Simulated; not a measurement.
Species: AlCl2, net charge 1, singlet state. 
Geometry from a B3LYP-D3(BJ)/def2-TZVP optimisation:
```xyz
3

Al     0.0000     0.0000     0.0000
Cl     0.0000     0.0000    -2.0033
Cl     0.0000     0.0000     2.0033
```
Charge +1, spin multiplicity 1.

Problem. Give the harmonic wavenumbers at B3LYP-D3(BJ)/def2-TZVP (finite differences of forces, unscaled).

Solution. 134, 134, 420, 794 cm⁻¹. Zero-point energy 2.1 kcal/mol.

Problem. From these and the geometry, give the ideal-gas thermochemistry at 298.15 K and 1 atm (rigid rotor, harmonic oscillator).

Solution. Point group D∞h, rotational symmetry number 2. Rotational constants 1.776, 1.776 GHz. S(trans) 39.65, S(rot) 16.83, S(vib) 6.89, S(elec, spin only) 0.00, S 63.4 cal/(mol K). H(298) - H(0) 3.15 kcal/mol; G - E(el) -13.6 kcal/mol.
